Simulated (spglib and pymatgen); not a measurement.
Space group P-1 (No. 2); a = 9.7335 Å, b = 11.7141 Å, c = 13.8918 Å, α = 79.58°, β = 71.27°, γ = 66.17°

```
atom  site  symmetry       x       y       z
----  ----  --------  ------  ------  ------
Ce      2i         1  0.0453  0.8857  0.1730
Ce      2i         1  0.8344  0.2443  0.0993
Ce      2i         1  0.4554  0.2052  0.6927
Ce      2i         1  0.2476  0.0519  0.9205
Ce      2i         1  0.1361  0.2744  0.5875
Ce      2i         1  0.6235  0.0734  0.3590
Ce      2i         1  0.0434  0.4185  0.8405
C       2i         1  0.2432  0.1101  0.7253
C       2i         1  0.9613  0.0574  0.0232
C       2i         1  0.1651  0.2258  0.7718
I       2i         1  0.1471  0.3026  0.0447
I       2i         1  0.3933  0.9214  0.1207
I       2i         1  0.9319  0.1303  0.3036
I       2i         1  0.0412  0.4347  0.3616
I       2i         1  0.1868  0.7530  0.3735
I       2i         1  0.4376  0.3444  0.4760
I       2i         1  0.2844  0.6089  0.0917
I       2i         1  0.2858  0.0469  0.4304
I       2i         1  0.6484  0.5223  0.2236
I       2i         1  0.5042  0.2186  0.1684
```

Problem. How many optical modes are there at Γ, of which symmetry, and which show in IR and Raman spectra?

Solution. Point group -1, 40 atoms in the primitive cell, 120 modes. Γ = 60Ag + 60Au. Acoustic: 3Au. IR active: 57Au. Raman active: 60Ag. Silent: none. (Labels as in phonopy's character tables, standard setting.)

Coordinates from mp-568922 of the Materials Project (computed, not measured). By spglib and pymatgen, symprec 0.01 Å.
